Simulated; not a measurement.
A run for the program: R-BLYP/def2-TZVPP on C3H8O2 (SMILES COCCO).

Input for the program:
```yaml
crystal:
  periodic: [false, false, false]
  atoms:
    - {symbol: C, position_ang: [-1.67809983, 0.48128115, -0.06931843]}
    - {symbol: O, position_ang: [-0.53305338, 0.28406809, -0.87752451]}
    - {symbol: C, position_ang: [0.33601529, -0.74478489, -0.41840041]}
    - {symbol: C, position_ang: [1.22644280, -0.25849345, 0.71206183]}
    - {symbol: O, position_ang: [1.96978282, 0.88392018, 0.32215166]}
    - {symbol: H, position_ang: [-2.26597956, -0.44113990, 0.00918893]}
    - {symbol: H, position_ang: [-1.42353996, 0.82020241, 0.94074292]}
    - {symbol: H, position_ang: [-2.28114886, 1.24735850, -0.55382784]}
    - {symbol: H, position_ang: [0.95195438, -1.01479696, -1.27759233]}
    - {symbol: H, position_ang: [-0.23965354, -1.62581943, -0.10556977]}
    - {symbol: H, position_ang: [0.62852687, -0.04546645, 1.60803864]}
    - {symbol: H, position_ang: [1.94352579, -1.03909167, 0.97406552]}
    - {symbol: H, position_ang: [1.36522718, 1.45276244, -0.17189548]}
basis:
  gaussian:
    orbitals: def2-TZVPP
hamiltonian:
  xc: {name: BLYP}
scf: {lower_state_search: off}
```

### Question
Give the final energy of this run.

### Answer
-269.5735 hartree.
